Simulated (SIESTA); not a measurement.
How far to go with shifted k-point meshes: Si (R-3m, 2 atoms in the cell)

```
CELL_PARAMETERS angstrom
      0.00000     2.70735     2.70735
      2.70735     0.00000     2.70735
      2.70735     2.70735     0.00000
ATOMIC_POSITIONS crystal
  Si 0.00533 0.00533 0.00533
  Si 0.25000 0.25000 0.25000
```

Method of the run: GGA PBEsol, numerical atomic orbitals DZP, PseudoDojo PBEsol standard norm-conserving potentials (rewritten from UPF to PSML) (SIESTA 5.4.2).

Base settings: XC.functional = GGA; XC.authors = PBEsol; potentials = PseudoDojo PBEsol standard; PAO.BasisSize = DZP; PAO.EnergyShift = 0.01 Ry; MeshCutoff = 300 Ry; kgrid.MonkhorstPack = 8 8 8; OccupationFunction = FD; ElectronicTemperature = 116.05 K; MaxSCFIterations = 150.

Shifted meshes do not hold Γ, so a gap read on them misses any band edge there.

Only quantities that move along the ladder and can be compared are tabulated.

Core times come from one kind of shared machine, to one figure; runs under 30 s give none.

The starting cell has typed, rounded lattice constants, without a prior relaxation at this level. Its lattice was rescaled by up to half a per cent. One atom was moved a little off its site on purpose. Values carry the incompleteness of an atom-centred basis.

```csv
kgrid.MonkhorstPack,free energy less the last step's (meV/atom),pressure (GPa),largest difference of a force vector from the last step's (eV/Å),gap on the mesh (eV),core time / last (rough)
2 2 2 shifted by 0.5 0.5 0.5,88.96,2.15,0.226,2.170,–
3 3 3 shifted by 0.5 0.5 0.5,11.03,1.67,0.026,1.364,–
4 4 4 shifted by 0.5 0.5 0.5,2.24,1.60,0.011,1.017,–
5 5 5 shifted by 0.5 0.5 0.5,0.74,1.58,0.012,0.813,–
6 6 6 shifted by 0.5 0.5 0.5,0.34,1.57,0.009,0.714,–
7 7 7 shifted by 0.5 0.5 0.5,0.17,1.57,0.006,0.625,–
8 8 8 shifted by 0.5 0.5 0.5,0.09,1.57,0.003,0.565,–
9 9 9 shifted by 0.5 0.5 0.5,0.05,1.57,0.002,0.524,0.1
10 10 10 shifted by 0.5 0.5 0.5,0.03,1.57,0.001,0.457,0.09
11 11 11 shifted by 0.5 0.5 0.5,0.02,1.57,0.001,0.445,0.2
12 12 12 shifted by 0.5 0.5 0.5,0.01,1.57,0.000,0.403,0.2
14 14 14 shifted by 0.5 0.5 0.5,0.00,1.57,0.000,0.373,0.3
15 15 15 shifted by 0.5 0.5 0.5,0.00,1.57,0.000,0.353,0.3
17 17 17 shifted by 0.5 0.5 0.5,0.00,1.57,0.000,0.330,0.5
18 18 18 shifted by 0.5 0.5 0.5,0.00,1.57,0.000,0.335,0.4
20 20 20 shifted by 0.5 0.5 0.5,0.00,1.57,0.000,0.314,0.6
23 23 23 shifted by 0.5 0.5 0.5,0.00,1.57,0.000,0.304,1
```

Coarsest kgrid.MonkhorstPack that holds the pressure within 0.2 GPa of the last step, with all finer ones: 3 3 3 shifted by 0.5 0.5 0.5; the step before is off by 0.58 GPa.

Coarsest kgrid.MonkhorstPack that holds the free energy within 2 meV/atom of the last step, with all finer ones: 5 5 5 shifted by 0.5 0.5 0.5; the step before is off by 2.2 meV/atom.
